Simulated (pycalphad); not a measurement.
CALPHAD calculation (pycalphad, COST 507 light-alloy database (1999)), 1 atm. The data set is of 1999 and partly superseded. Kinetics are ignored, which matters at the lower temperatures.

Molar enthalpy of Al-1.952Ti (wt.%) in equilibrium (SER reference):

```tsv
T (K)	H (kJ/mol)	phases
1850	56.93	LIQUID
1750	53.74	LIQUID
1650	50.55	LIQUID
1550	47.37	LIQUID
1450	44.18	LIQUID
1350	41.00	LIQUID
1300	39.41	LIQUID
1250	37.82	LIQUID
1150	34.18	LIQUID + AL3M_D022
1050	30.68	LIQUID + AL3M_D022
950	27.36	LIQUID + AL3M_D022
900	15.62	FCC_A1 + AL3M_D022
850	13.95	FCC_A1 + AL3M_D022
750	10.78	FCC_A1 + AL3M_D022
650	7.80	FCC_A1 + AL3M_D022
550	4.96	FCC_A1 + AL3M_D022
```

Cooling from 1250 K to 900 K, across the freezing range, releases 22.2 kJ/mol, or 816 J/g. The slope is 32 J/(mol K) in the liquid and 34 J/(mol K) just below the solidus, where it includes any heat of precipitation. Liquidus 1224 K, solidus 938 K. Changes were sought between steps of 50 K, so a narrower field can be missed.

Database names, with the compositions (at.%) that they take in these runs: AL3M_D022: Al 75 Ti 25. FCC_A1 is fcc.
